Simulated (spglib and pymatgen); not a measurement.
The cell below is in an arbitrary setting: basis, origin, orientation and order of atoms are not standard.

```cif
data_Au4Dy4Sn4
_chemical_formula_sum 'Au4 Dy4 Sn4'
_space_group_name_H-M_alt 'P 1'
_space_group_IT_number 1
_cell_length_a 4.66219
_cell_length_b 10.98629
_cell_length_c 10.98630
_cell_angle_alpha 85.382
_cell_angle_beta 50.465
_cell_angle_gamma 50.465
loop_
_space_group_symop_operation_xyz
  'x, y, z'
loop_
_atom_site_label
_atom_site_type_symbol
_atom_site_fract_x
_atom_site_fract_y
_atom_site_fract_z
_atom_site_occupancy
Au1 Au 0.88265 0.20946 0.94284 1
Au2 Au 0.88265 0.70946 0.44284 1
Au3 Au 0.88265 0.12613 0.35951 1
Au4 Au 0.88265 0.62613 0.85951 1
Dy1 Dy 0.88265 0.95824 0.86073 1
Dy2 Dy 0.88265 0.45824 0.36073 1
Dy3 Dy 0.88265 0.20824 0.61073 1
Dy4 Dy 0.88265 0.70824 0.11073 1
Sn1 Sn 0.88265 0.51198 0.64033 1
Sn2 Sn 0.88265 0.42864 0.05699 1
Sn3 Sn 0.88265 0.01198 0.14033 1
Sn4 Sn 0.88265 0.92864 0.55699 1
```

### Question
Reduce this cell to its standard setting and name the space group.

### Answer
Hexagonal, point group 6mm, Pearson symbol hP6; the primitive cell holds 6 atoms. Sites, in one of the equivalent choices of origin:

Space group P6₃mc (No. 186); a = b = 4.662 Å, c = 7.449 Å, α = β = 90.00°, γ = 120.00°

| atom | site | symmetry | x | y | z |
|---|---|---|---|---|---|
| Dy | 2a | 3m. | 0.0000 | 0.0000 | 0.2472 |
| Sn | 2b | 3m. | 0.3333 | 0.6667 | 0.4731 |
| Au | 2b | 3m. | 0.3333 | 0.6667 | 0.0781 |

Coordinates from mp-31414 of the Materials Project (computed, not measured). By spglib and pymatgen, symprec 0.01 Å.
